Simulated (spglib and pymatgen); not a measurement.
Space group Pnma (No. 62); a = 5.425 Å, b = 7.333 Å, c = 5.113 Å, α = β = γ = 90.00°

```tsv
atom	site	symmetry	x	y	z
Ho	4c	.m.	0.0719	0.2500	0.9803
Co	4b	-1	0.0000	0.0000	0.5000
O	8d	1	0.1991	0.5509	0.1921
O	4c	.m.	0.4703	0.2500	0.1016
```

Task: Expand the sites to the full conventional cell.

Result: 20 atoms, in fractional coordinates:

```json
[
 {"atom": "Ho", "x": "0.0719", "y": "0.2500", "z": "0.9803"},
 {"atom": "Ho", "x": "0.4281", "y": "0.7500", "z": "0.4803"},
 {"atom": "Ho", "x": "0.5719", "y": "0.2500", "z": "0.5197"},
 {"atom": "Ho", "x": "0.9281", "y": "0.7500", "z": "0.0197"},
 {"atom": "Co", "x": "0.0000", "y": "0.0000", "z": "0.5000"},
 {"atom": "Co", "x": "0.0000", "y": "0.5000", "z": "0.5000"},
 {"atom": "Co", "x": "0.5000", "y": "0.0000", "z": "0.0000"},
 {"atom": "Co", "x": "0.5000", "y": "0.5000", "z": "0.0000"},
 {"atom": "O", "x": "0.1991", "y": "0.5509", "z": "0.1921"},
 {"atom": "O", "x": "0.1991", "y": "0.9491", "z": "0.1921"},
 {"atom": "O", "x": "0.3009", "y": "0.0509", "z": "0.6921"},
 {"atom": "O", "x": "0.3009", "y": "0.4491", "z": "0.6921"},
 {"atom": "O", "x": "0.6991", "y": "0.5509", "z": "0.3079"},
 {"atom": "O", "x": "0.6991", "y": "0.9491", "z": "0.3079"},
 {"atom": "O", "x": "0.8009", "y": "0.0509", "z": "0.8079"},
 {"atom": "O", "x": "0.8009", "y": "0.4491", "z": "0.8079"},
 {"atom": "O", "x": "0.0297", "y": "0.7500", "z": "0.6016"},
 {"atom": "O", "x": "0.4703", "y": "0.2500", "z": "0.1016"},
 {"atom": "O", "x": "0.5297", "y": "0.7500", "z": "0.8984"},
 {"atom": "O", "x": "0.9703", "y": "0.2500", "z": "0.3984"}
]
```

The structure is the DFT-relaxed one (GGA, GGA+U or r2SCAN) of Materials Project entry mp-20570. Worked out with spglib and pymatgen to 0.01 Å.
